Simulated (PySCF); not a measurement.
Gas-phase reaction: 3 B2O2 + (HBO2)3 → 4 B2O3 + BH3

Method: PySCF energies plus ideal-gas RRHO corrections (1 bar). The comparison is the NASA 1993 polynomial table, which mixes measured and estimated data. † marks an energy on the PBE0/def2-TZVP geometry and frequencies; other levels use their own. 6-31G* has spherical d functions here. All species are closed-shell singlets. B3LYP is the form with VWN-RPA correlation. For this reaction the table lies outside the span of B3LYP, M06-2X, MP2, r2SCAN, ωB97M-V, ωB97X-V in their largest bases here; which side is off was not settled. The table's entry may be an old estimate for B2O2, (HBO2)3, B2O3, BH3 (not checked at source).

M06-2X/def2-TZVP† gives ΔH°(298 K) = 332.6 kJ.

**Question.** What does B3LYP/6-31G* give, and where does the table lie?

**Answer.** B3LYP/6-31G*: 299.6 kJ. Table: 402.7 kJ.
